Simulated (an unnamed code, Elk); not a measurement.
## Dielectric function and optical constants of InF (model structure)

Aim: the dielectric function of InF (model structure), and the optical constants that follow from it. The structure is a model built here, which may or may not match a known phase. It was built so: All Cl replaced by F in the Cmc2_1 structure of InCl. The cell is first relaxed with the unnamed code.

Calculated with Elk 11.2.3 (patched build); DFT, PBE, all-electron APW+lo, Dirac cores, scalar-relativistic bands, independent-particle optical response without local fields.

### 1. Starting point

The structure is orthorhombic, space group Cmc2_1 (No. 36). The conventional cell has a = 3.679 Å, b = 10.375 Å, c = 3.790 Å, α = 90.00°, β = 90.00°, γ = 90.00°. In has 1 F at 2.40 Å nearest. Nearest to F lie 1 In at 2.40 Å. All Cl replaced by F in the Cmc2_1 structure of InCl. Farther neighbours and most contacts between anions are not listed.

### 2. Relaxation

The structure was built or cut out here, so it is relaxed before any spectrum is computed.

This step: DFT, PBE, plane-wave PAW, default files, scalar-relativistic, relaxation (unnamed code).

Input file input.yaml:

```yaml
crystal:
  lattice:
    - [1.83960497, -5.18753026, 0.0]
    - [1.83960497, 5.18753026, 0.0]
    - [0.0, 0.0, 3.78989226]
  atoms:
    - { symbol: In, position: [0.613621, 0.386379, 0.750097] }
    - { symbol: In, position: [0.386379, 0.613621, 0.250097] }
    - { symbol: F, position: [0.844461, 0.155539, 0.765903] }
    - { symbol: F, position: [0.155539, 0.844461, 0.265903] }
kpoints:
  mp_grid: { grid: [7, 7, 6] }
scf:
  occupations: { method: fermi_dirac, width: 0.05 }
hamiltonian:
  xc: pbe
output:
  forces: true
  stress: true
relax:
  f_tol: 0.02
  max_steps: 50
  cell: {}
```

Command:

```console
$ dft run input.yaml --threads 4 --pin off --max-ram 8192MiB --backend cpu --events-out ev --progress --plain --runs-dir out
```

Numbers of over 12 decimals in the logs are rounded to 6 here.

Log:

```text
Engine: dft, aarch64-unknown-linux-gnu
Pseudopotentials: kind: paw
Pseudopotential: In, paw, valence charge 13, recommended cutoff 420 eV (normal), In.paw
Pseudopotential: F, paw, valence charge 7, recommended cutoff 420 eV (normal), F.paw
Functional definition: PBE
  parameter kappa = 0.804
  parameter beta = 0.066725
  exchange = pbe_x(kappa = kappa, mu = beta*pi^2/3)
  correlation = pbe_c(beta = beta)
Crystal: 4 atoms, lattice volume = 72.334 Å³
Basis set: ecut = 420 eV, 1407 PW (Γ), exchange–correlation on 80×80×54 points (8 copies of the dense FFT grid, shifted against one another)
Bands: 24, of which v1, the nominal top of the filled ones, is band 20 counted from 1 (19 counted from 0)
Symmetry: 4 space group operations
Space group: Cmc21 (ITA 36), of the structure as read, at distance tolerance 4.2e-5 Å
k-points: 64 of 294 (time reversal used)
Non-local potential: In, projectors of the file, l = 0: 2, l = 1: 2, l = 2: 2, l = 3: 2
Non-local potential: F, projectors of the file, l = 0: 2, l = 1: 2, l = 2: 1
PAW form: soft (Blöchl's): semilocal exchange-correlation on the pseudo side does not see the compensation charge
PAW one-centre angular grid: In, 590 points (default); XC on 64 Gauss nodes
PAW one-centre angular grid: F, 110 points (default); XC on 64 Gauss nodes
Initial density: superposition of atomic densities (neutral atoms: chi_scale 0, normalization atom), corrected by the library's trained network
Initial wavefunctions: pseudopotential atomic-orbital guess
Functional: x = pbe(κ = 0.804, μ = 0.219515), c = pbe(β = 0.066725)
SCF iter   1: F=—  HF=-12812.939886 eV  |F-HF|=—  |Δ(HF+E_count)|=         —  Δρ=2.75e-3  dr2=8.65e-3  ethr=1.77e-3  ⟨swp⟩=6.0  Hψ=6590  notcnv=0
preconditioner: auto → Resta (q_TF=auto, 2.472 Å⁻¹)  ε∞=4.4  [insulator: Δε(μ)=0.199 eV  Ē_g=14.937 eV  σ=0.050 eV  W_gap=0.74  n_scr=22 (ndim 8)  ℏωp=27.6 eV  f_vac=0.004  D(μ)=0.18/eV (n_scr^D=0)  ε∞_Penn≈4.4]
SCF iter   2: F=—  HF=-12812.939114 eV  |F-HF|=—  |Δ(HF+E_count)|=   7.72e-4  Δρ=1.30e-3  dr2=1.85e-3  ethr=2.16e-5  ⟨swp⟩=2.7  Hψ=3091  notcnv=0
SCF iter   3: F=—  HF=-12812.939132 eV  |F-HF|=—  |Δ(HF+E_count)|=   1.81e-5  Δρ=3.02e-4  dr2=9.83e-5  ethr=4.63e-6  ⟨swp⟩=2.0  Hψ=2052  notcnv=0
SCF iter   4: F=—  HF=-12812.939165 eV  |F-HF|=—  |Δ(HF+E_count)|=   3.29e-5  Δρ=7.05e-5  dr2=4.66e-6  ethr=2.46e-7  ⟨swp⟩=2.0  Hψ=2047  notcnv=0
SCF iter   5: F=—  HF=-12812.939168 eV  |F-HF|=—  |Δ(HF+E_count)|=   2.54e-6  Δρ=1.61e-5  dr2=1.88e-7  ethr=1.16e-8  ⟨swp⟩=3.0  Hψ=2834  notcnv=0
SCF iter   6: F=-12812.939168 eV  HF=-12812.939168 eV  |F-HF|=3.46e-10  |Δ(HF+E_count)|=   1.41e-7  Δρ=5.02e-6  dr2=1.48e-8  ethr=2.50e-10  ⟨swp⟩=4.0  Hψ=5341  notcnv=0
SCF 1 converged in 6 iterations: F = -12812.939168 eV  dr2 = 1.48e-8
  greatest PAW one-centre occupation: 0.985 electrons in one spin orbital (limit 2), on the In atom at site 0 (counted from 0), in its partial waves of l = 2
relax step   1: F+E_penalty+E_count = -12812.93916788 eV  Δ(F+E_penalty+E_count) = +0.000e0 eV  max|allowed force component| = 4.548e-1 eV/Å  Δτ_max = 0.0000 Å  P = +5.962 GPa  Ω = 72.334 Å³  (6 SCF iters, dr2 threshold 1.00e-7 eV, accepted)
Crystal: 4 atoms, lattice volume = 79.608 Å³
Basis set: ecut = 420 eV, 1569 PW (Γ), exchange–correlation on 80×80×54 points (8 copies of the dense FFT grid, shifted against one another)
Initial density: handed on by an earlier stage of this run
Initial wavefunctions: those handed on with the density
iter 1 solved again at ethr=1.08e-3 eV; its pass at ethr=3.10e-3 eV (dr2=4.31e-1 eV) is discarded
SCF iter   1: F=—  HF=-12813.283523 eV  |F-HF|=—  |Δ(HF+E_count)|=         —  Δρ=1.77e-2  dr2=4.30e-1  ethr=1.08e-3  ⟨swp⟩=1.0  Hψ=9582  notcnv=0
preconditioner: auto → Resta (q_TF=auto, 2.433 Å⁻¹)  ε∞=4.2  [insulator: Δε(μ)=0.623 eV  Ē_g=14.749 eV  σ=0.050 eV  W_gap=1.00  n_scr=26 (ndim 8)  ℏωp=26.3 eV  f_vac=0.027  D(μ)=0.00/eV (n_scr^D=0)  ε∞_Penn≈4.2]
SCF iter   2: F=—  HF=-12813.178792 eV  |F-HF|=—  |Δ(HF+E_count)|=   1.05e-1  Δρ=8.72e-3  dr2=4.39e-2  ethr=1.08e-3  ⟨swp⟩=3.0  Hψ=3076  notcnv=0
SCF iter   3: F=—  HF=-12813.166892 eV  |F-HF|=—  |Δ(HF+E_count)|=   1.19e-2  Δρ=2.81e-3  dr2=1.10e-2  ethr=1.10e-4  ⟨swp⟩=2.6  Hψ=3441  notcnv=0
SCF iter   4: F=—  HF=-12813.164071 eV  |F-HF|=—  |Δ(HF+E_count)|=   2.82e-3  Δρ=1.13e-3  dr2=9.14e-4  ethr=2.74e-5  ⟨swp⟩=2.8  Hψ=2485  notcnv=0
SCF iter   5: F=—  HF=-12813.163965 eV  |F-HF|=—  |Δ(HF+E_count)|=   1.06e-4  Δρ=2.24e-4  dr2=3.56e-5  ethr=2.29e-6  ⟨swp⟩=2.5  Hψ=2420  notcnv=0
SCF iter   6: F=—  HF=-12813.163936 eV  |F-HF|=—  |Δ(HF+E_count)|=   2.95e-5  Δρ=4.21e-5  dr2=1.46e-6  ethr=8.90e-8  ⟨swp⟩=2.1  Hψ=2144  notcnv=0
SCF iter   7: F=-12813.163937 eV  HF=-12813.163937 eV  |F-HF|=7.27e-8  |Δ(HF+E_count)|=   1.47e-6  Δρ=9.69e-6  dr2=9.16e-8  ethr=1.00e-9  ⟨swp⟩=4.6  Hψ=5505  notcnv=0
SCF 2 converged in 7 iterations: F = -12813.163937 eV  dr2 = 9.16e-8
  greatest PAW one-centre occupation: 0.985 electrons in one spin orbital (limit 2), on the In atom at site 1 (counted from 0), in its partial waves of l = 2
relax step   2: F+E_penalty+E_count = -12813.16393748 eV  Δ(F+E_penalty+E_count) = -2.248e-1 eV  max|allowed force component| = 2.125e-1 eV/Å  Δτ_max = 0.0869 Å  P = +1.643 GPa  Ω = 79.608 Å³  energy of the carried Pulay correction = -1.606e-2 eV  (7 SCF iters, dr2 threshold 4.00e-7 eV, accepted)
Crystal: 4 atoms, lattice volume = 84.085 Å³
Basis set: ecut = 420 eV, 1633 PW (Γ), exchange–correlation on 80×80×54 points (8 copies of the dense FFT grid, shifted against one another)
iter 1 solved again at ethr=1.39e-3 eV; its pass at ethr=3.10e-3 eV (dr2=5.57e-1 eV) is discarded
SCF iter   1: F=—  HF=-12813.411850 eV  |F-HF|=—  |Δ(HF+E_count)|=         —  Δρ=2.76e-2  dr2=5.58e-1  ethr=1.39e-3  ⟨swp⟩=1.0  Hψ=9082  notcnv=0
preconditioner: auto → Resta (q_TF=auto, 2.411 Å⁻¹)  ε∞=4.2  [insulator: Δε(μ)=0.393 eV  Ē_g=14.392 eV  σ=0.050 eV  W_gap=0.96  n_scr=26 (ndim 8)  ℏωp=25.6 eV  f_vac=0.041  D(μ)=0.02/eV (n_scr^D=0)  ε∞_Penn≈4.2]
SCF iter   2: F=—  HF=-12813.247422 eV  |F-HF|=—  |Δ(HF+E_count)|=   1.64e-1  Δρ=1.14e-2  dr2=8.77e-2  ethr=1.39e-3  ⟨swp⟩=2.8  Hψ=2734  notcnv=0
SCF iter   3: F=—  HF=-12813.218367 eV  |F-HF|=—  |Δ(HF+E_count)|=   2.91e-2  Δρ=4.89e-3  dr2=1.13e-2  ethr=2.19e-4  ⟨swp⟩=2.0  Hψ=2512  notcnv=0
SCF iter   4: F=—  HF=-12813.215905 eV  |F-HF|=—  |Δ(HF+E_count)|=   2.46e-3  Δρ=1.32e-3  dr2=1.06e-3  ethr=2.82e-5  ⟨swp⟩=2.1  Hψ=3175  notcnv=0
SCF iter   5: F=—  HF=-12813.215725 eV  |F-HF|=—  |Δ(HF+E_count)|=   1.80e-4  Δρ=2.91e-4  dr2=9.17e-5  ethr=2.65e-6  ⟨swp⟩=2.0  Hψ=2171  notcnv=0
[...]
relax step  18: F+E_penalty+E_count = -12813.42177030 eV  Δ(F+E_penalty+E_count) = -3.683e-4 eV  max|allowed force component| = 5.819e-3 eV/Å  Δτ_max = 0.0055 Å  P = -0.024 GPa  Ω = 95.196 Å³  energy of the carried Pulay correction = -3.299e-2 eV  (6 SCF iters, dr2 threshold 8.45e-8 eV, accepted)
relax step  19: F+E_penalty+E_count = -12813.46674950 eV  Δ(F+E_penalty+E_count) = -4.498e-2 eV  max|allowed force component| = 9.730e-3 eV/Å  Δτ_max = 0.0000 Å  P = +0.311 GPa  Ω = 95.196 Å³  stress off target by 6.86e-1 GPa  SCF on the basis re-selected at this cell (its energy is not comparable with the rows above)  (7 SCF iters)
relax step  20: F+E_penalty+E_count = -12813.46981903 eV  Δ(F+E_penalty+E_count) = -3.070e-3 eV  max|allowed force component| = 2.209e-2 eV/Å  Δτ_max = 0.0281 Å  P = +0.150 GPa  Ω = 97.419 Å³  energy of the carried Pulay correction = -4.254e-3 eV  (6 SCF iters, dr2 threshold 4.00e-7 eV, accepted)
relax step  21: F+E_penalty+E_count = -12813.46737708 eV  Δ(F+E_penalty+E_count) = +2.442e-3 eV  max|allowed force component| = 4.206e-2 eV/Å  Δτ_max = 0.0306 Å  P = -0.116 GPa  Ω = 99.381 Å³  energy of the carried Pulay correction = -8.762e-3 eV  (7 SCF iters, dr2 threshold 2.29e-7 eV, accepted)
relax step  22: F+E_penalty+E_count = -12813.46772257 eV  Δ(F+E_penalty+E_count) = -3.455e-4 eV  max|allowed force component| = 4.961e-2 eV/Å  Δτ_max = 0.0104 Å  P = +0.231 GPa  Ω = 99.114 Å³  energy of the carried Pulay correction = -8.112e-3 eV  (6 SCF iters, dr2 threshold 1.11e-7 eV, rejected (line search))
relax step  23: F+E_penalty+E_count = -12813.46735268 eV  Δ(F+E_penalty+E_count) = +2.441e-5 eV  max|allowed force component| = 4.135e-3 eV/Å  Δτ_max = 0.0058 Å  P = -0.000 GPa  Ω = 99.513 Å³  energy of the carried Pulay correction = -9.095e-3 eV  (9 SCF iters, accepted)
relax step  24: F+E_penalty+E_count = -12813.47897799 eV  Δ(F+E_penalty+E_count) = -1.163e-2 eV  max|allowed force component| = 6.090e-3 eV/Å  Δτ_max = 0.0000 Å  P = +0.064 GPa  Ω = 99.513 Å³  stress off target by 2.09e-1 GPa  SCF on the basis re-selected at this cell (its energy is not comparable with the rows above)  (6 SCF iters)
relax step  25: F+E_penalty+E_count = -12813.47905813 eV  Δ(F+E_penalty+E_count) = -8.014e-5 eV  max|allowed force component| = 2.373e-3 eV/Å  Δτ_max = 0.0124 Å  P = +0.049 GPa  Ω = 100.222 Å³  energy of the carried Pulay correction = -1.218e-3 eV  (6 SCF iters, dr2 threshold 1.09e-7 eV, accepted)
relax step  26: F+E_penalty+E_count = -12813.47782984 eV  Δ(F+E_penalty+E_count) = +1.228e-3 eV  max|allowed force component| = 9.987e-3 eV/Å  Δτ_max = 0.0075 Å  P = -0.018 GPa  Ω = 100.994 Å³  energy of the carried Pulay correction = -2.623e-3 eV  (7 SCF iters, dr2 threshold 1.96e-8 eV, accepted)
relax step  27: F+E_penalty+E_count = -12813.47734771 eV  Δ(F+E_penalty+E_count) = +4.821e-4 eV  max|allowed force component| = 1.607e-3 eV/Å  Δτ_max = 0.0047 Å  P = +0.008 GPa  Ω = 101.286 Å³  energy of the carried Pulay correction = -3.181e-3 eV  (8 SCF iters, accepted)
relax step  28: F+E_penalty+E_count = -12813.48106226 eV  Δ(F+E_penalty+E_count) = -3.715e-3 eV  max|allowed force component| = 1.743e-3 eV/Å  Δτ_max = 0.0000 Å  P = +0.026 GPa  Ω = 101.286 Å³  stress off target by 8.20e-2 GPa  SCF on the basis re-selected at this cell (its energy is not comparable with the rows above)  (6 SCF iters)
relax step  29: F+E_penalty+E_count = -12813.48047470 eV  Δ(F+E_penalty+E_count) = +5.876e-4 eV  max|allowed force component| = 5.129e-3 eV/Å  Δτ_max = 0.0081 Å  P = +0.016 GPa  Ω = 101.778 Å³  energy of the carried Pulay correction = -8.130e-4 eV  (6 SCF iters, dr2 threshold 1.68e-8 eV, accepted)
relax step  30: F+E_penalty+E_count = -12813.48036907 eV  Δ(F+E_penalty+E_count) = +1.056e-4 eV  max|allowed force component| = 7.563e-4 eV/Å  Δτ_max = 0.0024 Å  P = +0.005 GPa  Ω = 101.852 Å³  energy of the carried Pulay correction = -9.381e-4 eV  (8 SCF iters, accepted)
iter 1 solved again at ethr=9.64e-8 eV; its pass at ethr=3.10e-3 eV (dr2=3.86e-5 eV) is discarded
SCF iter   1: F=—  HF=-12813.481372 eV  |F-HF|=—  |Δ(HF+E_count)|=         —  Δρ=6.15e-5  dr2=4.88e-7  ethr=9.64e-8  ⟨swp⟩=3.0  Hψ=10295  notcnv=0
preconditioner: auto → Resta (q_TF=auto, 2.335 Å⁻¹)  ε∞=3.6  [insulator: Δε(μ)=1.675 eV  Ē_g=14.479 eV  σ=0.050 eV  W_gap=1.00  n_scr=26 (ndim 8)  ℏωp=23.3 eV  f_vac=0.117  D(μ)=0.00/eV (n_scr^D=0)  ε∞_Penn≈3.6]
SCF iter   2: F=—  HF=-12813.481405 eV  |F-HF|=—  |Δ(HF+E_count)|=   3.35e-5  Δρ=2.93e-5  dr2=1.51e-7  ethr=1.22e-9  ⟨swp⟩=2.0  Hψ=2816  notcnv=0
SCF iter   3: F=—  HF=-12813.481410 eV  |F-HF|=—  |Δ(HF+E_count)|=   4.99e-6  Δρ=1.24e-5  dr2=2.18e-8  ethr=3.78e-10  ⟨swp⟩=2.0  Hψ=2043  notcnv=0
SCF iter   4: F=—  HF=-12813.481411 eV  |F-HF|=—  |Δ(HF+E_count)|=   8.29e-7  Δρ=6.57e-7  dr2=1.26e-10  ethr=5.44e-11  ⟨swp⟩=2.0  Hψ=2816  notcnv=0
SCF iter   5: F=-12813.481411 eV  HF=-12813.481411 eV  |F-HF|=1.64e-11  |Δ(HF+E_count)|=  2.98e-10  Δρ=1.50e-7  dr2=1.57e-11  ethr=1.00e-12  ⟨swp⟩=4.5  Hψ=5205  notcnv=0
SCF 31 converged in 5 iterations: F = -12813.481411 eV  dr2 = 1.57e-11
relax step  31: F+E_penalty+E_count = -12813.48141110 eV  Δ(F+E_penalty+E_count) = -1.042e-3 eV  max|allowed force component| = 8.139e-4 eV/Å  Δτ_max = 0.0000 Å  P = +0.010 GPa  Ω = 101.852 Å³  stress off target by 3.00e-2 GPa  SCF on the basis re-selected at this cell (its energy is not comparable with the rows above)  (5 SCF iters)
basis re-selected at this cell: Δ(F+E_penalty+E_count) = -1.042e-3 eV, ΔP = +0.005 GPa vs the last step (what re-selecting the basis moved, of the pressure what is left beyond the Pulay correction that the steps carried, after the strain that the cell walked since its last selection, with what the two solves' SCF thresholds leave and, on support functions, any second-order correction that the steps lacked; it is no m [...]
SCF converged after 5 iterations
Free energy (F): -12813.481411 eV
Harris-Foulkes:  -12813.481411 eV  (|F-HF|=1.64e-11)
Internal energy: -12813.481411 eV  (E = F + TS)
E sigma→0 (E₀):  -12813.481411 eV
Fermi energy:    4.852124 eV
--- Per-component energies (eV) ---
  E_band       = -259.342537
  E_kinetic    = 889.731750
  E_local      = -4459.941542  (includes V_loc(G=0)·N_el)
  E_nonlocal   = 879.426059
  E_hartree    = 1778.556901
  E_xc         = -590.760530
  E_vxc        = -402.581266  (∫ρ·V_xc dr)
  E_paw        = -8701.088120  (= ΣΔE_a)
  E_vpaw       = -723.095399  (= ΣTr[D̂ρ^β])
  E_aug_tail   = 0.004128  (compensation charges beyond the density's cutoff)
  E_ewald      = -2609.410057
  E_smearing   = -0.000000  (= −TS)
  E_closure    = 0.000000  (closes the sum)
  Σ components = -12813.481411   (vs F -12813.481411, Δ=0.00e0)
--- Forces (eV/Å), atoms counted from 1 ---
  atom   1  In     0.00000000    -0.00041592     0.00081381
  atom   2  In     0.00000000     0.00041592     0.00081381
  atom   3  F     -0.00000000     0.00039840    -0.00081389
  atom   4  F      0.00000000    -0.00039840    -0.00081389
  max |Σ_I F_I| component: 1.49e-7 eV/Å
--- Stress (GPa, compression-positive) ---
        0.013803       0.000000       0.000000
        0.000000       0.029990       0.000000
        0.000000       0.000000      -0.015025
  P = ⅓ Tr σ = 0.0096 GPa (0.096 kbar)
--- Relaxed structure (26 steps of the walk, 24 accepted, 5 SCFs on fresh bases) ---
  F+E_penalty+E_count = -12813.48141110 eV   max|allowed force component| = 8.139e-4 eV/Å   (the final SCF, on the basis selected at the relaxed cell)
  cell:  # Å, volume = 101.8519 Å³
    - [1.827750, -6.637951, 0.0]
    - [1.827750, 6.637951, 0.0]
    - [0.0, 0.0, 4.197477]
  atoms:
    - { symbol: In, position: [0.633111, 0.366889, 0.667972] }
    - { symbol: In, position: [0.366889, 0.633111, 0.167972] }
    - { symbol: F, position: [0.800108, 0.199892, 0.848028] }
    - { symbol: F, position: [0.199892, 0.800108, 0.348028] }
```

It took 2.6 min on 4 threads of Arm Neoverse N1, shared host; peak memory 0.49 GiB; 10 min of CPU time.

Relaxation path (22 of 31):

| step | energy less that of the first step (eV) | largest force component (eV/Å) | pressure (GPa) | volume (Å³) |
| --- | --- | --- | --- | --- |
| 1 | 0.0000 | 0.4548 | 5.96 | 72.33 |
| 2 | -0.2248 | 0.2125 | 1.64 | 79.61 |
| 4 | -0.3091 | 0.0308 | -0.43 | 83.75 |
| 5 | -0.3129 | 0.0298 | -0.19 | 83.28 |
| 7 | -0.3280 | 0.0659 | -0.27 | 83.92 |
| 8 | -0.3442 | 0.0234 | -0.01 | 84.51 |
| 10 | -0.3466 | 0.0029 | -0.07 | 85.09 |
| 11 | -0.3470 | 0.0031 | 0.03 | 84.85 |
| 12* | -0.4456 | 0.0053 | 1.67 | 84.85 |
| 14 | -0.4728 | 0.0160 | 1.21 | 87.35 |
| 15 | -0.4855 | 0.0696 | 0.27 | 90.82 |
| 17 | -0.4822 | 0.0290 | 0.11 | 95.22 |
| 18 | -0.4826 | 0.0058 | -0.02 | 95.20 |
| 20 | -0.5307 | 0.0221 | 0.15 | 97.42 |
| 21 | -0.5282 | 0.0421 | -0.12 | 99.38 |
| 22 | -0.5286 | 0.0496 | 0.23 | 99.11 |
| 24* | -0.5398 | 0.0061 | 0.06 | 99.51 |
| 25 | -0.5399 | 0.0024 | 0.05 | 100.22 |
| 27 | -0.5382 | 0.0016 | 0.01 | 101.29 |
| 28* | -0.5419 | 0.0017 | 0.03 | 101.29 |
| 30 | -0.5412 | 0.0008 | 0.00 | 101.85 |
| 31* | -0.5422 | 0.0008 | 0.01 | 101.85 |

Relaxation steps marked * repeat the geometry before them on a plane-wave basis chosen anew for their cell, so energy and pressure can jump there. Other such steps can lie between the rows shown. Relaxation steps 13, 22 were tried and not accepted.

Forces are held to the 4 operations that the run works with; a distortion that breaks them can't arise in this run.

| cell as run | before | after | change |
| --- | --- | --- | --- |
| a (Å) | 5.504 | 6.885 | +25.1 % |
| b (Å) | 5.504 | 6.885 | +25.1 % |
| c (Å) | 3.790 | 4.197 | +10.8 % |
| γ (°) | 140.95 | 149.21 | +5.9 % |
| volume (Å³/atom) | 18.08 | 25.46 | +40.8 % |

The atoms that moved most (Å, as changes of fractional coordinates times the final cell):

| atom | dx | dy | dz | length |
| --- | --- | --- | --- | --- |
| F3 | 0.000 | 0.589 | 0.345 | 0.682 |
| F4 | 0.000 | -0.589 | 0.345 | 0.682 |
| In1 | 0.000 | -0.259 | -0.345 | 0.431 |
| In2 | 0.000 | 0.259 | -0.345 | 0.431 |

The relaxation ends with a largest force component of 8.1e-4 eV/Å and a pressure of 0.01 GPa.

(Part 1 of 3 ends here.)

[Machine, clock and banner lines and Python warnings are left out of the logs.]

[Logs are printed without paths, hosts, clocks, repeated set-up lines and the standing remarks that a program may print on its own settings, such as how far it seeks lower states.]

[Hosts, paths, dates, database ids (printed as entryN), source tags and the programs' standing remarks are cut or masked in the printed files.]
